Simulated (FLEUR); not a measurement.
# A self-consistent single point of SrAl₂ (P1, 6 atoms in the cell) with FLEUR

Method: LDA (Vosko-Wilk-Nusair), all-electron FLAPW (FLEUR), scalar-relativistic valence.

The input file:

Input of the input generator:

```
SrAl2
&input film=f /
0.0000000000 7.8021972884 7.8021972884
7.8021972884 0.0000000000 7.8021972884
7.8021972884 7.8021972884 -0.0000000000
1.0
1.0 1.0 1.0

6
38 -0.0027630000 0.0105710000 -0.0036610000
38 0.2521860000 0.2543140000 0.2393090000
13 0.6335560000 0.6247830000 0.6177070000
13 0.1178980000 0.6161890000 0.6365360000
13 0.6285680000 0.6263660000 0.1322700000
13 0.6205550000 0.1177770000 0.6278380000

&comp jspins=1 /
&exco xctyp='vwn' /
&kpt div1=4 div2=4 div3=4 gamma=t /
&end /
```

```xml
<?xml version="1.0" encoding="UTF-8" standalone="no"?>
<fleurInput fleurInputVersion="0.39">
   <comment>
      SrAl2                                                                                               
   </comment>
   <calculationSetup>
      <cutoffs Kmax="4.0" Gmax="16.0" GmaxXC="16.0" numbands="0"/>
      <scfLoop itmax="60" minDistance="0.00001" maxIterBroyd="15" imix="Anderson" alpha="0.05" precondParam="0.0" spinf="2.0"/>
      <coreElectrons ctail="T" frcor="F" kcrel="0" coretail_lmax="0"/>
      <xcFunctional name="vwn" relativisticCorrections="F"/>
      <magnetism jspins="1"/>
      <soc l_soc="F" theta="0.0" phi="0.0" spav="F"/>
      <expertModes spex="0" secvar="F"/>
      <geometryOptimization l_f="T" forcealpha="1.0" forcemix="BFGS" epsdisp="0.00001" epsforce="0.00001"/>
      <ldaU l_linMix="F" mixParam="0.05" spinf="1.0"/>
   </calculationSetup>
   <cell>
      <bzIntegration valenceElectrons="32.0" mode="hist" fermiSmearingEnergy="0.00183747">
         <kPointListSelection listName="default-1"/>
         <!-- k-points included here -->
         <xi:include xmlns:xi="http://www.w3.org/2001/XInclude" href="kpts.xml"> </xi:include>
      </bzIntegration>
      <!-- symmetry operations included here -->
      <xi:include xmlns:xi="http://www.w3.org/2001/XInclude" href="sym.xml"> </xi:include>
      <bulkLattice scale="1.0">
         <bravaisMatrix>
            <row-1>    0.0000000000000000     7.8021972884000004     7.8021972884000004</row-1>
            <row-2>    7.8021972884000004     0.0000000000000000     7.8021972884000004</row-2>
            <row-3>    7.8021972884000004     7.8021972884000004     0.0000000000000000</row-3>
         </bravaisMatrix>
      </bulkLattice>
   </cell>
   <atomSpecies>
      <species name="Strontium (Sr)" element="Sr" atomicNumber="38">
         <mtSphere radius="2.63" gridPoints="925" logIncrement="0.014"/>
         <atomicCutoffs lmax="10" lnonsphr="8"/>
         <electronConfig flipSpins="F">
            <coreConfig>(1s1/2) (2s1/2) (2p1/2) (2p3/2) (3s1/2) (3p1/2) (3p3/2) (3d3/2) (3d5/2)</coreConfig>
            <valenceConfig>(4s1/2) (4p1/2) (4p3/2) (5s1/2)</valenceConfig>
         </electronConfig>
         <energyParameters s="5" p="5" d="4" f="4"/>
         <lo type="SCLO" l="0" n="4" eDeriv="0"/>
         <lo type="SCLO" l="1" n="4" eDeriv="0"/>
      </species>
      <species name="Aluminum (Al)" element="Al" atomicNumber="13">
         <mtSphere radius="2.46" gridPoints="867" logIncrement="0.013"/>
         <atomicCutoffs lmax="10" lnonsphr="8"/>
         <electronConfig flipSpins="F">
            <coreConfig>(1s1/2) (2s1/2) (2p1/2) (2p3/2)</coreConfig>
            <valenceConfig>(3s1/2) (3p1/2) (3p3/2)</valenceConfig>
            <stateOccupation state="(3p1/2)" spinUp="0.1666666666667" spinDown="0.1666666666667"/>
            <stateOccupation state="(3p3/2)" spinUp="0.3333333333333" spinDown="0.3333333333333"/>
         </electronConfig>
         <energyParameters s="3" p="3" d="3" f="4"/>
      </species>
   </atomSpecies>
   <atomGroups>
      <atomGroup species="Strontium (Sr)">
         <relPos label="                   1">-.0027630000 .0105710000 -.0036610000</relPos>
         <force calculate="T" relaxXYZ="TTT"/>
      </atomGroup>
      <atomGroup species="Strontium (Sr)">
         <relPos label="                   2">.2521860000 .2543140000 .2393090000</relPos>
         <force calculate="T" relaxXYZ="TTT"/>
      </atomGroup>
      <atomGroup species="Aluminum (Al)">
         <relPos label="                   3">-.3664440000 -.3752170000 -.3822930000</relPos>
         <force calculate="T" relaxXYZ="TTT"/>
      </atomGroup>
      <atomGroup species="Aluminum (Al)">
         <relPos label="                   4">.1178980000 -.3838110000 -.3634640000</relPos>
         <force calculate="T" relaxXYZ="TTT"/>
      </atomGroup>
      <atomGroup species="Aluminum (Al)">
         <relPos label="                   5">-.3714320000 -.3736340000 .1322700000</relPos>
         <force calculate="T" relaxXYZ="TTT"/>
      </atomGroup>
      <atomGroup species="Aluminum (Al)">
         <relPos label="                   6">-.3794450000 .1177770000 -.3721620000</relPos>
         <force calculate="T" relaxXYZ="TTT"/>
      </atomGroup>
   </atomGroups>
   <output dos="F" band="F" slice="F">
      <checks vchk="F" cdinf="F"/>
      <bandDOS minEnergy="-.5*Htr" maxEnergy="0.5*Htr" sigma="0.015" storeEVData="T"/>
      <vacuumDOS vacdos="F" integ="F" star="F" nstars="0" locx1="0.0" locy1="0.0" locx2="0.0" locy2="0.0" nstm="0" tworkf="0.0"/>
      <unfoldingBand unfoldBand="F" supercellX="1" supercellY="1" supercellZ="1"/>
      <plotting iplot="0" polar="F">
         <plot TwoD="T" vec1="  1.0  0.0  0.0" vec2="  0.0  1.0  0.0" vec3="  0.0  0.0  1.0" zero="  0.0  0.0  0.0" file="plot"/>
      </plotting>
      <chargeDensitySlicing numkpt="0" minEigenval="0.0" maxEigenval="0.0" nnne="0" pallst="F"/>
      <specialOutput eonly="F"/>
      <magneticCircularDichroism mcd="F" energyLo="-10.0" energyUp="0.0"/>
   </output>
  <!-- We include the file relax.xml here to enable relaxations (see documentation) -->
  <xi:include xmlns:xi="http://www.w3.org/2001/XInclude" href="relax.xml"> <xi:fallback/> </xi:include>
</fleurInput>
```

Output (repeated stretches shortened):

```
      Welcome to FLEUR        (www.flapw.de)
      MaX-Release 8.1          (www.max-centre.eu)

 ========== k-point set info ==========
 Selected k-point list: default-1
 k-point list type: mesh
 4 x 4 x 4
 Number of k points: 36

 ------------Calculation Setup---------------------------
           1           2           3           4           6           9          12          18          36
 Number of basis functions:         1072
 Iteration:     1   Distance:       3.30831762 me/bohr^3
 Iteration:     2   Distance:       3.09538152 me/bohr^3
 Iteration:     3   Distance:       1.29971322 me/bohr^3
 Iteration:     4   Distance:       0.42036382 me/bohr^3
 Iteration:     5   Distance:       0.33582370 me/bohr^3
 Iteration:     6   Distance:       0.05899132 me/bohr^3
   [... 6 lines left out ...]
 Iteration:    13   Distance:       0.00035556 me/bohr^3
 Iteration:    14   Distance:       0.00015746 me/bohr^3
 Iteration:    15   Distance:       0.00002605 me/bohr^3
 Iteration:    16   Distance:       0.00002374 me/bohr^3
 Iteration:    17   Distance:       0.00000725 me/bohr^3
 Reset of history
 Run finished successfully
 Stop message:
   Structural relaxation: new displacements generated

[file out, last iteration]
             iter=     18
          p o t e n t i a l   g e n e r a t o r
[...]
          integral of pseudo charge density inside the slab=        0.000000   0.000000
     coulomb potential in the interstitial region:
          density-coulomb potential integrals
          total density-coulomb potenti   -11401.3318477427
          density-effective potential integrals for spin  1
          total density-effective poten   -1.1763913183E+04
          charge density-energy density integrals
          total charge density-energy d   -2.7384746017E+02
 Updated energy parameters for spin:           1
  Atom    1 5s branch from -0.97 to  2.41 htr. ; e_l =  0.1997
  Atom    1 5p branch from -0.22 to  3.02 htr. ; e_l =  0.3079
  Atom    1 4d branch from -4.25 to  0.97 htr. ; e_l =  0.3169
  Atom    1 4f branch from -9.99 to  2.14 htr. ; e_l =  0.5319
  Atom    1 4s branch from-11.76 to -0.97 htr. ; e_l(l -1.0455
  Atom    1 4p branch from -8.93 to -0.22 htr. ; e_l(l -0.3914
  Atom    2 5s branch from -0.97 to  2.41 htr. ; e_l =  0.1998
  Atom    2 5p branch from -0.22 to  3.02 htr. ; e_l =  0.3080
  Atom    2 4d branch from -4.25 to  0.97 htr. ; e_l =  0.3170
  Atom    2 4f branch from -9.99 to  2.14 htr. ; e_l =  0.5320
  Atom    2 4s branch from-11.76 to -0.97 htr. ; e_l(l -1.0456
  Atom    2 4p branch from -8.93 to -0.22 htr. ; e_l(l -0.3916
  Atom    3 3s branch from -3.51 to  0.94 htr. ; e_l =  0.0670
  Atom    3 3p branch from -2.12 to  1.35 htr. ; e_l =  0.2323
  Atom    3 3d branch from -9.99 to  1.71 htr. ; e_l =  0.4168
  Atom    3 4f branch from -9.99 to  3.32 htr. ; e_l =  0.5870
  Atom    4 3s branch from -3.51 to  0.94 htr. ; e_l =  0.0669
  Atom    4 3p branch from -2.12 to  1.35 htr. ; e_l =  0.2322
  Atom    4 3d branch from -9.99 to  1.71 htr. ; e_l =  0.4168
  Atom    4 4f branch from -9.99 to  3.32 htr. ; e_l =  0.5869
  Atom    5 3s branch from -3.51 to  0.94 htr. ; e_l =  0.0673
  Atom    5 3p branch from -2.12 to  1.35 htr. ; e_l =  0.2325
   [... lines left out ...]
          first approx. to ef    (T=0)  :   0.231774 htr   (energy of the highest occ. eigenvalue)
FERHIS:  Fermi-Energy by histogram:
          bandgap                     :   0.000757 htr
          charge neutrality (T=0)     :   0.000000    (zero if the highest occ. eigenvalue is "entirely" occupied)
     EF_NEWTON:  Adjust Fermi-Energy by Newton-Method.
 Direct bandgap for spin            1 :    5.0697681223690061E-003  Htr
   [... lines left out ...]
          el.-nucl. inter. diff. m.t.        287.3143569689
          Madelung term for atom type:        -5.0947670777
          el.-nucl. inter. diff. m.t.        287.3074300046
          Madelung term for atom type:        -5.1003335296
 ---->    total energy=                    -7320.1630454422 htr
 ---->    (input%tkb*entropy) TS=              0.0012462267 htr
 ---->    free energy=                     -7320.1642916689 htr
      extrapolation for T->0
 ---->    total electron energy=           -7320.1636685556 htr
 ***** TOTAL FORCES ON ATOMS *****
 TOTAL FORCE FOR ATOM TYPE=  1  X=  0.054   Y= -0.050   Z=  0.061
                       FX_TOT=-0.002771 FY_TOT= 0.002047 FZ_TOT=-0.003022
 TOTAL FORCE FOR ATOM TYPE=  2  X=  3.851   Y=  3.835   Z=  3.952
                       FX_TOT= 0.002533 FY_TOT= 0.003242 FZ_TOT=-0.001790
 TOTAL FORCE FOR ATOM TYPE=  3  X= -5.910   Y= -5.842   Z= -5.787
                       FX_TOT= 0.000898 FY_TOT=-0.001901 FZ_TOT=-0.001191
 TOTAL FORCE FOR ATOM TYPE=  4  X= -5.830   Y= -1.916   Z= -2.075
                       FX_TOT=-0.001323 FY_TOT=-0.001117 FZ_TOT= 0.004122
 TOTAL FORCE FOR ATOM TYPE=  5  X= -1.883   Y= -1.866   Z= -5.813
                       FX_TOT=-0.000904 FY_TOT=-0.001599 FZ_TOT=-0.000965
 TOTAL FORCE FOR ATOM TYPE=  6  X= -1.985   Y= -5.864   Z= -2.042
                       FX_TOT= 0.001569 FY_TOT=-0.000681 FZ_TOT= 0.002851
```

The run converged in 17 iterations. FLEUR gives forces in its relaxation mode, with a further iteration, so its stop message speaks of a relaxation.

The starting cell comes from a database of computed structures (which also holds hypothetical and non-ambient phases and stackings), without a prior relaxation at this level. Its atoms were displaced at random from the sites of space group no. 227. Values depend on the basis (sphere radii, cutoffs, local orbitals), which need not be converged. The log's line on a gap gives a spacing of levels on this mesh, which the program prints for metals too.

Cost on one core of a shared machine: roughly 10 min.
